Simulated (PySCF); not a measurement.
Gas-phase reaction: 3 GeH₂ + 3 H₂ + c-Si₃H₆ → 3 H₃SiGeH₃

Energies from PySCF, thermal terms from the rigid-rotor harmonic-oscillator model, ideal gas at 1 bar. † marks an energy on the PBE0/def2-TZVP geometry and frequencies; other levels use their own. MP2 and CCSD(T) freeze the core. 6-31G* has spherical d functions here. All species are closed-shell singlets. Ge: all electrons, no relativistic terms. GeH₂, c-Si₃H₆: computed as isolated molecules; such fragments, hydroxides, amides, oligomers or adducts are transient or little studied in the gas. MP2 isn't extrapolated to the basis-set limit. CCSD(T) isn't extrapolated to the basis-set limit.

```csv
level,"ΔH°(298 K), kJ"
CCSD(T)/def2-TZVPP†,-717
HF/6-31G*,-702
MP2/def2-TZVPP†,-751
PBE0/def2-QZVP†,[?]
PBE0/def2-TZVP,[?]
LDA/def2-TZVP†,-794
ωB97M-V/def2-TZVP†,[?]
```

Complete the blanks.


- PBE0/def2-QZVP†, ΔH°(298 K), kJ: -708
- PBE0/def2-TZVP, ΔH°(298 K), kJ: -708
- ωB97M-V/def2-TZVP†, ΔH°(298 K), kJ: -683
